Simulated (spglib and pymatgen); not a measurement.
Space group Cmc2₁ (No. 36); a = 4.3490 Å, b = 19.3817 Å, c = 13.3821 Å, α = 90.00°, β = 90.00°, γ = 90.00°

| atom | site | symmetry | x | y | z |
|---|---|---|---|---|---|
| Ba | 4a | m.. | 0.0000 | 0.1140 | 0.1869 |
| Ba | 4a | m.. | 0.0000 | 0.1281 | 0.8082 |
| In | 4a | m.. | 0.0000 | 0.5616 | 0.4476 |
| Sb | 4a | m.. | 0.0000 | 0.2187 | 0.5225 |
| Se | 4a | m.. | 0.0000 | 0.0457 | 0.5590 |
| Se | 4a | m.. | 0.0000 | 0.2825 | 0.1633 |
| Se | 4a | m.. | 0.0000 | 0.6900 | 0.3699 |
| Se | 4a | m.. | 0.0000 | 0.6451 | 0.0003 |
| Se | 4a | m.. | 0.0000 | 0.4980 | 0.2770 |

Problem. List the strongest reflections for Mo Kα radiation (λ = 0.71073 Å).

Solution. Simulated powder pattern, Mo Kα, λ = 0.71073 Å (kinematic, ideal powder, no thermal factors, no anomalous dispersion; the 30 strongest lines at most, above 1 %, up to 2θ = 45°):

| 2θ (°) | d (Å) | I/Imax (%) | hkl |
|---|---|---|---|
| 10.06 | 4.052 | 17 | (023) |
| 10.39 | 3.924 | 7.4 | (042) |
| 11.38 | 3.584 | 27 | (112) |
| 11.71 | 3.483 | 11 | (131) |
| 12.43 | 3.282 | 11 | (043) |
| 12.85 | 3.176 | 17 | (132) |
| 13.00 | 3.140 | 57 | (061) |
| 13.27 | 3.075 | 100 | (113) |
| 14.11 | 2.894 | 13 | (150) |
| 15.38 | 2.656 | 50 | (152) |
| 15.55 | 2.627 | 7.3 | (114) |
| 15.83 | 2.580 | 15 | (025) |
| 16.83 | 2.428 | 16 | (153) |
| 17.95 | 2.278 | 12 | (082) |
| 18.55 | 2.205 | 9.7 | (172) |
| 18.81 | 2.175 | 36 | (200) |
| 18.82 | 2.174 | 11 | (026) |
| 19.03 | 2.150 | 10 | (135) |
| 19.86 | 2.061 | 9.0 | (065) |
| 20.74 | 1.974 | 7.7 | (116) |
| 20.84 | 1.965 | 12 | (155) |
| 21.39 | 1.915 | 18 | (174) |
| 22.93 | 1.788 | 25 | (261) |
| 24.68 | 1.663 | 8.8 | (225) |
| 26.11 | 1.573 | 8.0 | (282) |
| 26.73 | 1.537 | 7.9 | (226) |
| 26.80 | 1.534 | 7.3 | (1 11 3) |
| 28.03 | 1.468 | 9.0 | (1 11 4) |
| 29.92 | 1.376 | 9.6 | (247)+(2 10 3) |
| 29.95 | 1.375 | 10 | (313) |

Coordinates from mp-1189339 of the Materials Project (computed, not measured). By spglib and pymatgen, symprec 0.01 Å.
